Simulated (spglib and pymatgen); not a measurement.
```yaml
crystal:
  lattice:
    - [2.58230, -3.89057, 0.00000]
    - [2.58230, 3.89057, 0.00000]
    - [0.00000, 0.00000, 6.14280]
  atoms:
    - { symbol: Cr, position: [0.00000, 0.00000, 0.00000] }
    - { symbol: Cr, position: [0.00000, 0.00000, 0.50000] }
    - { symbol: P, position: [0.65060, 0.34940, 0.75000] }
    - { symbol: P, position: [0.34940, 0.65060, 0.25000] }
    - { symbol: O, position: [0.22365, 0.28489, 0.25000] }
    - { symbol: O, position: [0.77635, 0.71511, 0.75000] }
    - { symbol: O, position: [0.28489, 0.22365, 0.75000] }
    - { symbol: O, position: [0.71511, 0.77635, 0.25000] }
    - { symbol: O, position: [0.24575, 0.75425, 0.45630] }
    - { symbol: O, position: [0.75425, 0.24575, 0.54370] }
    - { symbol: O, position: [0.75425, 0.24575, 0.95630] }
    - { symbol: O, position: [0.24575, 0.75425, 0.04370] }
```

Q: Compute the reciprocal basis b1, b2, b3 (a_i·b_j = 2π δ_ij).

A: rows in 1/Å:
```
 1.2166  -0.8075   0.0000
 1.2166   0.8075   0.0000
 0.0000   0.0000   1.0229
```

Zone volume 2.010 Å⁻³.

Q: Reduce the Γ-centred 6×6×4 Monkhorst–Pack mesh by symmetry and time reversal: how many points are left?

A: 39 of 144.

The structure is the DFT-relaxed one (GGA, GGA+U or r2SCAN) of Materials Project entry mp-18906. (spglib and pymatgen; tolerance 0.01 Å.)
